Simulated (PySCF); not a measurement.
Input file for PySCF: R-B3LYP/6-31G* on C2H8BN (SMILES BN(C)C), a point of a torsion scan.

```python
from pyscf import gto, scf, dft, mp
from pyscf.data.elements import chemcore

mol = gto.M(
    atom='''
    B    -0.76373787    1.27359691    0.58453998
    N    -0.02701011    0.33093474   -0.10682136
    C     0.50523865    0.54737476   -1.43326829
    C     0.60964699   -0.80220847    0.52867991
    H    -1.40911357    2.04685265   -0.01526191
    H    -0.92692086    1.13326891    1.73774122
    H     1.57443741    0.77969647   -1.38476123
    H    -0.01154484    1.37763655   -1.90758939
    H     0.38042525   -0.34781767   -2.05190071
    H     0.23141174   -0.92149497    1.53992062
    H     0.39660926   -1.71486614   -0.03713416
    H     1.69752218   -0.67627029    0.56962884
    ''',
    basis='6-31g*',
    cart=True,
    charge=0, spin=0, verbose=3, max_memory=1800)
mf = dft.RKS(mol, xc='b3lyp')
mf.conv_tol = 1e-8
mf.max_cycle = 100
mf.kernel()
if not mf.converged:
    mf = mf.newton().run(mf.mo_coeff, mf.mo_occ)
```

Program output:

```
converged SCF energy = -160.652098140327
```

Self-consistency was reached.

Cost: about 13 core-seconds (a rough figure).
